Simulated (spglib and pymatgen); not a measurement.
Space group Fm-3m (No. 225); a = b = c = 8.7627 Å, α = β = γ = 90.00°

```csv
atom,site,symmetry,x,y,z
K,8c,-43m,0.2500,0.2500,0.2500
Ag,4b,m-3m,0.5000,0.5000,0.5000
Pd,4a,m-3m,0.0000,0.0000,0.0000
F,24e,4m.m,0.0000,0.0000,0.2387
```

### Question
Do the factor-group analysis of the Γ-point phonons.

### Answer
Point group m-3m, 10 atoms in the primitive cell, 30 modes. Γ = A1g + Eg + T1g + 2T2g + 5T1u + T2u. Acoustic: T1u. IR active: 4T1u. Raman active: A1g + Eg + 2T2g. Silent: T1g + T2u. (Labels as in phonopy's character tables, standard setting.)

The structure is the DFT-relaxed one (GGA, GGA+U or r2SCAN) of Materials Project entry mp-1112279. (spglib and pymatgen; tolerance 0.01 Å.)
